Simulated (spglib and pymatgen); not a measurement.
Simulated powder pattern, Cu Kα, λ = 1.54184 Å (kinematic, ideal powder, no thermal factors, no anomalous dispersion; the 14 strongest lines at most, above 1 %, up to 2θ = 90°):

| 2θ (°) | I/Imax (%) |
|---|---|
| 16.84 | 100 |
| 17.21 | 36 |
| 17.49 | 48 |
| 19.67 | 78 |
| 19.96 | 34 |
| 27.32 | 44 |
| 27.99 | 94 |
| 28.34 | 90 |
| 28.60 | 38 |
| 33.22 | 29 |
| 39.96 | 54 |
| 40.55 | 28 |
| 49.59 | 25 |
| 50.07 | 29 |

To which candidate does the pattern belong?
(A) K3ErF6, P2₁/c (No. 14), a = 6.2438 Å, b = 6.5290 Å, c = 10.7852 Å, α = γ = 90.00°, β = 124.40°
(B) K2HfF6, C2/c (No. 15), a = 6.5232 Å, b = 11.3354 Å, c = 6.8310 Å, α = γ = 90.00°, β = 90.92°
(C) K2MnF6, P6₃mc (No. 186), a = b = 5.6615 Å, c = 9.2052 Å, α = β = 90.00°, γ = 120.00°
(D) KMnF3, Pnma (No. 62), a = 5.8938 Å, b = 8.3366 Å, c = 5.9201 Å, α = β = γ = 90.00°

A, K3ErF6, P2₁/c (No. 14), a = 6.2438 Å, b = 6.5290 Å, c = 10.7852 Å, α = γ = 90.00°, β = 124.40°

Other candidates: K2HfF6, DFT-relaxed, Materials Project mp-14128; KMnF3, DFT-relaxed, Materials Project mp-558046; K2MnF6, DFT-relaxed, Materials Project mp-560127.

Structure: Materials Project mp-1211695, relaxed with DFT. Analysis: spglib and pymatgen, 0.01 Å.
